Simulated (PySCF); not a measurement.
Gas-phase reaction: 2 GeHF₃ + Ge₃H₈ ⇌ 3 GeH₂F₂ + 2 GeH₂

Computed with PySCF and rigid-rotor harmonic-oscillator thermochemistry at 1 bar. † marks an energy on the PBE0/def2-TZVP geometry and frequencies; other levels use their own. 6-31G* has spherical d functions here. All species are closed-shell singlets. B3LYP is the form with VWN-RPA correlation. Ge: all electrons, no relativistic terms. GeHF₃, GeH₂F₂, GeH₂: computed as isolated molecules; such fragments, hydroxides, amides, oligomers or adducts are transient or little studied in the gas. The harmonic model lacks anharmonicity and excited electronic states, which grow with temperature; levels with a mode under 35 cm⁻¹ are left out. Internal rotation in Ge₃H₈ is treated as a harmonic vibration of one conformer, which makes the entropy rough.

ΔH° and ΔS° at 298 K: B3LYP/6-31G* 353 kJ, 294 J/K; B3LYP/def2-TZVP† 343 kJ, 297 J/K; BLYP/def2-TZVP† 314 kJ, 297 J/K.

With the heat capacities included, give log10 K (1 bar) at 800, 1000, 1200, 1600, 1800 K from B3LYP/6-31G*, B3LYP/def2-TZVP†, BLYP/def2-TZVP†.


```tsv
T (K)	B3LYP/6-31G*	B3LYP/def2-TZVP†	BLYP/def2-TZVP†
800	-8.2	-7.4	-5.5
1000	-3.8	-3.1	-1.5
1200	-0.9	-0.3	1.0
1600	2.6	3.2	4.1
1800	3.8	4.3	5.1
```
